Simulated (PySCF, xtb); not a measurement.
C4H5ClSi, SMILES C(#C[SiH2]Cl)C=C.

GFN2-xTB (xtb) at its own geometry gives an orbital gap of 3.80 eV and a dipole moment of 2.00 D.

Geometry: B3LYP-D3(BJ)/def2-SVP. The structure was generated by enumeration, and PubChem lists no compound with its InChIKey, so it may never have been made.

What does PBE/def2-TZVP run with PySCF give? (The exact figures need the calculation; the answer reports its results.)

gap 3.90 eV (levels -6.39 and -2.49 eV), dipole 2.22 D.
